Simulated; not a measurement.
Worked example: self-consistent single point of HfPt3 (P1, 4 atoms in the cell) in the unnamed code.

Computed with PBE (plane waves, PAW; the unnamed code).

```yaml
crystal:
  lattice:
    - [0.00000, 3.48270, 3.48270]
    - [3.48270, 0.00000, 3.48270]
    - [3.48270, 3.48270, 0.00000]
  atoms:
    - { symbol: Hf, position: [0.00812, 0.01459, 0.98209] }
    - { symbol: Pt, position: [0.49895, 0.49226, 0.50327] }
    - { symbol: Pt, position: [0.24372, 0.24441, 0.26288] }
    - { symbol: Pt, position: [0.74921, 0.74874, 0.75176] }
```

Reference input (self-consistent single point, DFT, PBE, plane waves, default PAW files): basis.ecutwfc = 30.9 Ry; kpoints.mp_grid.grid = 7 7 7; hamiltonian.xc = pbe; hamiltonian.pseudopotentials = {kind: paw} (the program's default PAW files); scf.occupations.method = fermi_dirac; scf.occupations.width = 0.0073 Ry. This run's input differs from it in these lines:

Input for the unnamed code:
```diff
@@ -19,3 +19,3 @@
 scf:
-  occupations: { method: fermi_dirac, width: 0.0073 Ry }
+  occupations: { method: fermi_dirac, width: 0.022 Ry }
 output:
```

Output, abridged:

```
SCF iter   1: F=—  HF=-53292.143126 eV  |F-HF|=—  |Δ(HF+E_count)|=         —  Δρ=3.34e-3  dr2=1.34e-2  ethr=1.77e-3  ⟨swp⟩=4.3  Hψ=26254  notcnv=0
all-band conjugate gradients solve this SCF's bands
preconditioner: auto → Kerker (q_TF=auto, 2.704 Å⁻¹)
SCF iter   2: F=—  HF=-53292.145184 eV  |F-HF|=—  |Δ(HF+E_count)|=   2.06e-3  Δρ=1.86e-3  dr2=4.42e-3  ethr=1.67e-5  ⟨swp⟩=2.0  Hψ=12883  notcnv=0
SCF iter   3: F=—  HF=-53292.144851 eV  |F-HF|=—  |Δ(HF+E_count)|=   3.33e-4  Δρ=2.81e-4  dr2=7.71e-5  ethr=5.52e-6  ⟨swp⟩=1.0  Hψ=8773  notcnv=0
SCF iter   4: F=—  HF=-53292.144865 eV  |F-HF|=—  |Δ(HF+E_count)|=   1.39e-5  Δρ=1.16e-4  dr2=1.16e-5  ethr=9.64e-8  ⟨swp⟩=2.1  Hψ=12699  notcnv=0
SCF iter   5: F=—  HF=-53292.144843 eV  |F-HF|=—  |Δ(HF+E_count)|=   2.22e-5  Δρ=7.12e-5  dr2=3.43e-6  ethr=1.45e-8  ⟨swp⟩=2.1  Hψ=15625  notcnv=0
SCF iter   6: F=—  HF=-53292.144843 eV  |F-HF|=—  |Δ(HF+E_count)|=   2.57e-7  Δρ=1.97e-5  dr2=3.02e-7  ethr=4.28e-9  ⟨swp⟩=2.0  Hψ=11956  notcnv=0
SCF iter   7: F=-53292.144843 eV  HF=-53292.144843 eV  |F-HF|=1.77e-8  |Δ(HF+E_count)|=   2.13e-8  Δρ=5.25e-6  dr2=2.49e-8  ethr=1.25e-10  ⟨swp⟩=4.2  Hψ=27239  notcnv=0
SCF 1 converged in 7 iterations: F = -53292.144843 eV  dr2 = 2.49e-8
Free energy (F): -53292.144843 eV
Internal energy: -53291.095608 eV  (E = F + TS)
E sigma→0 (E₀):  -53291.620225 eV
Entropy (-TS):   -1.049235 eV (-262.309 meV/atom)
Fermi energy:    16.696190 eV
--- Forces (eV/Å), atoms counted from 1 ---
  atom   1  Hf     0.02239095     0.03611057    -0.05881346
  atom   2  Pt     0.00610917    -0.00908854     0.01930729
  atom   3  Pt    -0.01680379    -0.01237980     0.00294183
  atom   4  Pt    -0.01168460    -0.01460391     0.03647927
--- Stress (GPa, compression-positive) ---
      -25.085513       0.002550      -0.024505
        0.002550     -25.090565      -0.077328
       -0.024505      -0.077328     -25.155615
  P = ⅓ Tr σ = -25.1106 GPa (-251.106 kbar)
  The stress holds the Pulay correction. Without it, at fixed plane waves, as pw.x and ABINIT print it: P = -25.1549 GPa
```

The run converged in 7 iterations. Against the reference run the free energy drops by 109 meV/atom, the pressure goes from -26.09 to -25.11 GPa and the largest force goes from 0.034 to 0.073 eV/Å.

The starting cell was generated: these elements placed on a structure prototype, without a prior relaxation; it need not be a known phase or ordering of this composition. Its atoms were displaced at random. Spin polarisation is off. With a pressure of about -25 GPa the cell is away from its equilibrium volume at this level. The unnamed code's pressure includes its estimate of the finite-basis (Pulay) stress.
